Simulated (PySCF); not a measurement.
Gas-phase reaction: 2 B3O3H3 ⇌ 3 BH + 3 HBO2

Computed with PySCF and rigid-rotor harmonic-oscillator thermochemistry at 1 bar. 'Table' is the NASA 1993 thermochemical table (part measured, part estimated). After a fit of one offset per element over all species, the range-separated, M06-2X, PBE0/def2-QZVP and CCSD(T)/def2-TZVPP enthalpies, where run, lie to one side of the table for B3O3H3 (+31 kJ/mol): a fault of the table's entry, another state or a shared error of the levels is possible; this was not checked at source. † marks an energy on the PBE0/def2-TZVP geometry and frequencies. All species are closed-shell singlets. The table's entry may be an old estimate for B3O3H3, BH, HBO2 (not checked at source).

ωB97M-V/def2-TZVP† gives ΔH°(298 K) = 2055.3 kJ.

Question: What does M06-2X/def2-TZVP† give, and where does the table lie?

Answer: M06-2X/def2-TZVP†: 2111.4 kJ. Table: 2081.1 kJ.
